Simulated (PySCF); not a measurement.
trifluoroiodomethane (CF3I), singlet, geometry from GFN2-xTB (all electrons, no relativity); PySCF with PBE0/STO-3G.

PySCF was given this input:
```python
from pyscf import gto, scf, dft

mol = gto.M(
    atom='''
F    -1.66535810    1.18875203   -0.23640787
C    -1.18219702   -0.02355094   -0.03090795
F    -1.66741670   -0.47662579    1.11129972
F    -1.60546198   -0.81050249   -1.00399960
I     0.97240214    0.01937154    0.02542297
''',
    basis='sto-3g',
    verbose=4,
)

mf = dft.RKS(mol)
mf.xc = 'pbe0'
mf.diis = False
mf.max_cycle = 100
mf.kernel()
```

It wrote (shortened):

```
PySCF version 2.14.0

[INPUT] verbose = 4
[INPUT] num. atoms = 5
[INPUT] num. electrons = 86
[INPUT] charge = 0
[INPUT] spin (= nelec alpha-beta = 2S) = 0
[INPUT] symmetry False subgroup None
[INPUT] Mole.unit = angstrom
[INPUT] Symbol           X                Y                Z      unit          X                Y                Z       unit  Magmom
[...]
nuclear repulsion = 464.344940834001
number of shells = 23
number of NR pGTOs = 141
number of NR cGTOs = 47
basis = sto-3g
ecp = {}

******** <class 'pyscf.dft.rks.RKS'> ********
method = RKS
initial guess = minao
damping factor = 0
level_shift factor = 0
DIIS disabled
SCF conv_tol = 1e-09
SCF conv_tol_grad = None
SCF max_cycles = 100
direct_scf = True
direct_scf_tol = 1e-13
XC library pyscf.dft.libxc version 7.1.2
    S. Lehtola, C. Steigemann, M. J. T. Oliveira, and M. A. L. Marques,  SoftwareX 7, 1–5 (2018)
XC functionals = pbe0
    C. Adamo and V. Barone,  J. Chem. Phys. 110, 6158 (1999)
    M. Ernzerhof and G. E. Scuseria,  J. Chem. Phys. 110, 5029 (1999)
radial grids:
    Treutler-Ahlrichs [JCP 102, 346 (1995); DOI:10.1063/1.469408] (M4) radial grids

becke partition: Becke, JCP 88, 2547 (1988); DOI:10.1063/1.454033
pruning grids: <function nwchem_prune>
grids dens level: 3
symmetrized grids: False
atomic radii adjust function: <function treutler_atomic_radii_adjust>
small_rho_cutoff = 0
Set gradient conv threshold to 3.16228e-05
Initial guess from minao.
tot grids = 78864
init E= -7164.14576865869
[...]
cycle= 1 E= -7184.86335633735  delta_E= -20.7  |g|= 0.809  |ddm|=  3.1
[...]
cycle= 2 E= -7184.81520495722  delta_E= 0.0482  |g|= 0.933  |ddm|= 2.54
[...]
cycle= 3 E= -7184.82640975564  delta_E= -0.0112  |g|= 0.902  |ddm|= 2.56
[...]
cycle= 4 E= -7184.76541845098  delta_E= 0.061  |g|= 1.03  |ddm|= 2.61
[...]
cycle= 5 E= -7184.77739013558  delta_E= -0.012  |g|= 0.983  |ddm|= 2.69
[...]
cycle= 6 E= -7184.70736089686  delta_E= 0.07  |g|= 1.12  |ddm|= 2.79
[...]
cycle= 7 E= -7184.7274818053  delta_E= -0.0201  |g|= 1.05  |ddm|= 2.86
[...]
cycle= 8 E= -7184.64812488222  delta_E= 0.0794  |g|=  1.2  |ddm|= 2.97
[...]
cycle= 9 E= -7184.67927093891  delta_E= -0.0311  |g|= 1.11  |ddm|= 3.04
[...]
cycle= 10 E= -7184.59107957399  delta_E= 0.0882  |g|= 1.27  |ddm|= 3.14
[...]
cycle= 11 E= -7184.63468123209  delta_E= -0.0436  |g|= 1.17  |ddm|=  3.2
[...]
cycle= 12 E= -7184.53865087351  delta_E= 0.096  |g|= 1.33  |ddm|= 3.28
[...]
cycle= 13 E= -7184.59508393048  delta_E= -0.0564  |g|= 1.21  |ddm|= 3.34
[...]
cycle= 14 E= -7184.49244462408  delta_E= 0.103  |g|= 1.38  |ddm|= 3.41
[...]
cycle= 15 E= -7184.56119549632  delta_E= -0.0688  |g|= 1.25  |ddm|= 3.45
[...]
cycle= 16 E= -7184.45320357271  delta_E= 0.108  |g|= 1.43  |ddm|= 3.51
[...]
cycle= 17 E= -7184.53311251089  delta_E= -0.0799  |g|= 1.27  |ddm|= 3.54
[...]
cycle= 18 E= -7184.42091621325  delta_E= 0.112  |g|= 1.46  |ddm|= 3.59
[...]
cycle= 19 E= -7184.51046269464  delta_E= -0.0895  |g|= 1.29  |ddm|= 3.62
[...]
cycle= 20 E= -7184.39503726534  delta_E= 0.115  |g|= 1.48  |ddm|= 3.65
[...]
cycle= 21 E= -7184.49259448996  delta_E= -0.0976  |g|= 1.31  |ddm|= 3.68
[...]
cycle= 22 E= -7184.37472788957  delta_E= 0.118  |g|=  1.5  |ddm|=  3.7
[...]
cycle= 23 E= -7184.47874451197  delta_E= -0.104  |g|= 1.32  |ddm|= 3.72
[...]
cycle= 24 E= -7184.35905218763  delta_E= 0.12  |g|= 1.52  |ddm|= 3.74
[...]
cycle= 25 E= -7184.46815574049  delta_E= -0.109  |g|= 1.33  |ddm|= 3.75
[...]
cycle= 26 E= -7184.34710766394  delta_E= 0.121  |g|= 1.53  |ddm|= 3.77
[...]
cycle= 27 E= -7184.46014541219  delta_E= -0.113  |g|= 1.34  |ddm|= 3.78
[...]
cycle= 28 E= -7184.33809520623  delta_E= 0.122  |g|= 1.54  |ddm|= 3.79
[...]
cycle= 29 E= -7184.45413414621  delta_E= -0.116  |g|= 1.35  |ddm|=  3.8
[...]
cycle= 30 E= -7184.3313453761  delta_E= 0.123  |g|= 1.54  |ddm|=  3.8
[...]
cycle= 31 E= -7184.44965026397  delta_E= -0.118  |g|= 1.35  |ddm|= 3.81
[...]
cycle= 32 E= -7184.32631819322  delta_E= 0.123  |g|= 1.55  |ddm|= 3.82
[...]
[...]
[...]
cycle= 50 E= -7184.31303686807  delta_E= 0.125  |g|= 1.56  |ddm|= 3.85
[...]
cycle= 51 E= -7184.43756538038  delta_E= -0.125  |g|= 1.36  |ddm|= 3.85
[...]
cycle= 52 E= -7184.31280183389  delta_E= 0.125  |g|= 1.56  |ddm|= 3.85
[...]
cycle= 53 E= -7184.43741096776  delta_E= -0.125  |g|= 1.36  |ddm|= 3.85
[...]
cycle= 54 E= -7184.31262944416  delta_E= 0.125  |g|= 1.56  |ddm|= 3.85
[...]
cycle= 55 E= -7184.43729772286  delta_E= -0.125  |g|= 1.36  |ddm|= 3.85
[...]
cycle= 56 E= -7184.31250302009  delta_E= 0.125  |g|= 1.56  |ddm|= 3.85
[...]
cycle= 57 E= -7184.43721467959  delta_E= -0.125  |g|= 1.36  |ddm|= 3.85
[...]
cycle= 58 E= -7184.31241031517  delta_E= 0.125  |g|= 1.56  |ddm|= 3.85
[...]
cycle= 59 E= -7184.43715378852  delta_E= -0.125  |g|= 1.36  |ddm|= 3.85
[...]
cycle= 60 E= -7184.31234234125  delta_E= 0.125  |g|= 1.56  |ddm|= 3.85
[...]
cycle= 61 E= -7184.43710914325  delta_E= -0.125  |g|= 1.36  |ddm|= 3.85
[...]
cycle= 62 E= -7184.31229250357  delta_E= 0.125  |g|= 1.56  |ddm|= 3.85
[...]
cycle= 63 E= -7184.43707641083  delta_E= -0.125  |g|= 1.36  |ddm|= 3.85
[...]
cycle= 64 E= -7184.31225596468  delta_E= 0.125  |g|= 1.56  |ddm|= 3.85
[...]
cycle= 65 E= -7184.43705241335  delta_E= -0.125  |g|= 1.36  |ddm|= 3.85
[...]
cycle= 66 E= -7184.31222917672  delta_E= 0.125  |g|= 1.56  |ddm|= 3.85
[...]
cycle= 67 E= -7184.43703482018  delta_E= -0.125  |g|= 1.36  |ddm|= 3.85
[...]
cycle= 68 E= -7184.31220953798  delta_E= 0.125  |g|= 1.56  |ddm|= 3.85
[...]
cycle= 69 E= -7184.43702192246  delta_E= -0.125  |g|= 1.36  |ddm|= 3.85
[...]
cycle= 70 E= -7184.31219514063  delta_E= 0.125  |g|= 1.56  |ddm|= 3.85
[...]
cycle= 71 E= -7184.43701246712  delta_E= -0.125  |g|= 1.36  |ddm|= 3.85
[...]
cycle= 72 E= -7184.31218458597  delta_E= 0.125  |g|= 1.56  |ddm|= 3.85
[...]
cycle= 73 E= -7184.43700553549  delta_E= -0.125  |g|= 1.36  |ddm|= 3.85
[...]
cycle= 74 E= -7184.31217684841  delta_E= 0.125  |g|= 1.56  |ddm|= 3.85
[...]
cycle= 75 E= -7184.43700045399  delta_E= -0.125  |g|= 1.36  |ddm|= 3.85
[...]
cycle= 76 E= -7184.3121711761  delta_E= 0.125  |g|= 1.56  |ddm|= 3.85
[...]
cycle= 77 E= -7184.4369967288  delta_E= -0.125  |g|= 1.36  |ddm|= 3.85
[...]
cycle= 78 E= -7184.31216701781  delta_E= 0.125  |g|= 1.56  |ddm|= 3.85
[...]
cycle= 79 E= -7184.43699399793  delta_E= -0.125  |g|= 1.36  |ddm|= 3.85
[...]
cycle= 80 E= -7184.31216396947  delta_E= 0.125  |g|= 1.56  |ddm|= 3.85
[...]
cycle= 81 E= -7184.43699199599  delta_E= -0.125  |g|= 1.36  |ddm|= 3.85
[...]
cycle= 82 E= -7184.31216173479  delta_E= 0.125  |g|= 1.56  |ddm|= 3.85
[...]
cycle= 83 E= -7184.43699052839  delta_E= -0.125  |g|= 1.36  |ddm|= 3.85
[...]
cycle= 84 E= -7184.31216009657  delta_E= 0.125  |g|= 1.56  |ddm|= 3.85
[...]
cycle= 85 E= -7184.43698945252  delta_E= -0.125  |g|= 1.36  |ddm|= 3.85
[...]
cycle= 86 E= -7184.31215889565  delta_E= 0.125  |g|= 1.56  |ddm|= 3.85
[...]
cycle= 87 E= -7184.43698866386  delta_E= -0.125  |g|= 1.36  |ddm|= 3.85
[...]
cycle= 88 E= -7184.31215801526  delta_E= 0.125  |g|= 1.56  |ddm|= 3.85
[...]
cycle= 89 E= -7184.43698808568  delta_E= -0.125  |g|= 1.36  |ddm|= 3.85
[...]
cycle= 90 E= -7184.31215736987  delta_E= 0.125  |g|= 1.56  |ddm|= 3.85
[...]
cycle= 91 E= -7184.43698766185  delta_E= -0.125  |g|= 1.36  |ddm|= 3.85
[...]
cycle= 92 E= -7184.31215689672  delta_E= 0.125  |g|= 1.56  |ddm|= 3.85
[...]
cycle= 93 E= -7184.43698735114  delta_E= -0.125  |g|= 1.36  |ddm|= 3.85
[...]
cycle= 94 E= -7184.31215654991  delta_E= 0.125  |g|= 1.56  |ddm|= 3.85
[...]
cycle= 95 E= -7184.43698712338  delta_E= -0.125  |g|= 1.36  |ddm|= 3.85
[...]
cycle= 96 E= -7184.31215629565  delta_E= 0.125  |g|= 1.56  |ddm|= 3.85
[...]
cycle= 97 E= -7184.4369869564  delta_E= -0.125  |g|= 1.36  |ddm|= 3.85
[...]
cycle= 98 E= -7184.31215610927  delta_E= 0.125  |g|= 1.56  |ddm|= 3.85
[...]
cycle= 99 E= -7184.43698683401  delta_E= -0.125  |g|= 1.36  |ddm|= 3.85
[...]
cycle= 100 E= -7184.31215597262  delta_E= 0.125  |g|= 1.56  |ddm|= 3.85
SCF not converged.
SCF energy = -7184.31215597262
```

Convergence was not reached.
